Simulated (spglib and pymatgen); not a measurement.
A powder of CeZnIn is hexagonal.

Simulated powder pattern, Mo Kα, λ = 0.71073 Å (kinematic, ideal powder, no thermal factors, no anomalous dispersion; the 18 strongest lines at most, above 1 %, up to 2θ = 45°):

```json
[
 {"2θ (°)": "9.88", "I/Imax (%)": "4.4"},
 {"2θ (°)": "11.33", "I/Imax (%)": "5.7"},
 {"2θ (°)": "14.86", "I/Imax (%)": "100"},
 {"2θ (°)": "17.15", "I/Imax (%)": "68"},
 {"2θ (°)": "20.46", "I/Imax (%)": "2.1"},
 {"2θ (°)": "22.25", "I/Imax (%)": "11"},
 {"2θ (°)": "22.76", "I/Imax (%)": "31"},
 {"2θ (°)": "28.23", "I/Imax (%)": "32"},
 {"2θ (°)": "28.64", "I/Imax (%)": "31"},
 {"2θ (°)": "29.93", "I/Imax (%)": "13"},
 {"2θ (°)": "34.70", "I/Imax (%)": "8.3"},
 {"2θ (°)": "35.15", "I/Imax (%)": "8.2"},
 {"2θ (°)": "37.61", "I/Imax (%)": "13"},
 {"2θ (°)": "37.93", "I/Imax (%)": "13"},
 {"2θ (°)": "39.36", "I/Imax (%)": "5.6"},
 {"2θ (°)": "41.61", "I/Imax (%)": "8.9"},
 {"2θ (°)": "41.90", "I/Imax (%)": "4.5"},
 {"2θ (°)": "43.22", "I/Imax (%)": "8.1"}
]
```

Problem. Index the lines and give the lattice centring and cell parameters.

Solution. Centring P, a = b = 4.7673 Å, c = 7.3659 Å, α = β = 90.00°, γ = 120.00°. Lines: 9.88° (1 0 -1 0), 11.33° (1 0 -1 1), 14.86° (1 0 -1 2), 17.15° (1 1 -2 0), 20.46° (1 1 -2 2), 22.25° (0004), 22.76° (2 0 -2 2), 28.23° (1 1 -2 4), 28.64° (2 1 -3 2), 29.93° (3 0 -3 0), 34.70° (2 2 -4 0), 35.15° (1 0 -1 6), 37.61° (3 0 -3 4), 37.93° (3 1 -4 2), 39.36° (2 0 -2 6), 41.61° (2 2 -4 4), 41.90° (4 0 -4 2), 43.22° (2 1 -3 6). The structure behind the pattern has space group P6₃/mmc (No. 194); the lines alone need not fix it.

The structure is the DFT-relaxed one (GGA, GGA+U or r2SCAN) of Materials Project entry mp-1006399. By spglib and pymatgen, symprec 0.01 Å.
